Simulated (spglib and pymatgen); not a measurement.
**SrHgAs2O7 structure problem**

Space group P-1 (No. 2); a = 5.9281 Å, b = 7.4219 Å, c = 7.6815 Å, α = 101.71°, β = 90.07°, γ = 98.74°

```csv
atom,site,symmetry,x,y,z
Sr,2i,1,0.3109,0.7269,0.0629
Hg,2i,1,0.6887,0.1730,0.4048
As,2i,1,0.1851,0.2247,0.1830
As,2i,1,0.2104,0.3324,0.6195
O,2i,1,0.0599,0.7754,0.3497
O,2i,1,0.2363,0.3692,0.0380
O,2i,1,0.2136,0.3789,0.3988
O,2i,1,0.3917,0.0844,0.1749
O,2i,1,0.4166,0.1929,0.6341
O,2i,1,0.7179,0.4485,0.2605
O,2i,1,0.9107,0.1071,0.1588
```

Question: With the formal charges Sr +2, Hg +2, As +5, O -2, give the electrostatic site potentials and the Ewald energy per formula unit.

Answer: Ewald energy -487.24 eV per SrHgAs2O7 (-47012 kJ/mol). Potentials: Sr (2i) -22.10 V, Hg (2i) -21.25 V, As (2i at 0.185, 0.225, 0.183) -52.82 V, As (2i at 0.210, 0.332, 0.619) -51.49 V, O (2i at 0.060, 0.775, 0.350) 26.09 V, O (2i at 0.236, 0.369, 0.038) 24.34 V, O (2i at 0.214, 0.379, 0.399) 33.22 V, O (2i at 0.392, 0.084, 0.175) 23.65 V, O (2i at 0.417, 0.193, 0.634) 25.36 V, O (2i at 0.718, 0.449, 0.260) 25.89 V, O (2i at 0.911, 0.107, 0.159) 24.57 V (zero of potential: the cell average). This is the point-charge term alone, without repulsion, polarisation or covalency.

Coordinates from mp-1190152 of the Materials Project (computed, not measured). Analysis: spglib and pymatgen, 0.01 Å.
